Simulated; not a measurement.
PBE against PBE0 for [Al(Me)2(NH3)]+, multiplicity 1. Each level is taken at its own relaxed geometries (where no basis is named, def2-TZVP; DFT functionals carry a dispersion term only where D3 is named).

The structure compared is the lowest at PBE0 among those that both levels reach and that pass the checks made (modes over 15 cm⁻¹, clear bonding, no singlet with degenerate open orbitals and, where defined, T1 under 0.022 for singlets or 0.03 for open shells and <S²> within 0.1 of the pure value). Its geometry at PBE0:

```xyz
13

Al     0.0016     0.2676     0.0576
C      1.3468     1.1178    -1.0154
H      2.3507     0.7665    -0.7539
H      1.3341     2.2015    -0.8774
H      1.2058     0.9182    -2.0826
C     -1.3427     0.6183     1.3819
H     -2.3295     0.2632     1.0674
H     -1.4260     1.6885     1.5853
H     -1.1113     0.1222     2.3307
N     -0.0018    -1.7047    -0.3574
H     -0.6364    -1.9327    -1.1244
H     -0.3053    -2.2753     0.4319
H      0.9140    -2.0510    -0.6438
```
Charge +1, spin multiplicity 1.

```tsv
quantity	PBE	PBE0	PBE − PBE0
lost Al–C, Al–N, C–H, C–H; formed Al–H, Al–H, C–C, C–N (bonds: 1 Al–C, 2 Al–H, 1 C–C, 4 C–H, 1 C–N, 3 H–N) (C1) above Al(Me)2(NH3) (Cs) (kcal/mol)	54.1	53.8	+0.3
mean C–Al bond (Å)	1.931	1.919	+0.011
mean C–H bond (Å)	1.101	1.094	+0.007
mean N–Al bond (Å)	2.040	2.016	+0.025
mean N–H bond (Å)	1.029	1.020	+0.009
highest mode (cm⁻¹)	3431	3542	-111
harmonic zero-point energy (kcal/mol)	67.31	69.26	-1.96
```

Energy differences are electronic, without zero-point terms. The ab initio and DFT runs are restricted. Only some starts were tried; other isomers or loose complexes may lie lower. Modes are matched by rank, not by symmetry. 

PBE0 is itself an approximate functional, so these are differences between two approximations. Differences are taken before rounding.
Bonds are judged by distance (1.2 times the sum of covalent radii, 1.32 for bridging hydrogen, 1.5 where pieces are held stiffly; atoms across a flat four-ring of two O, N, S or halogen bridges, and doubly bridged s-block atoms, are not joined).
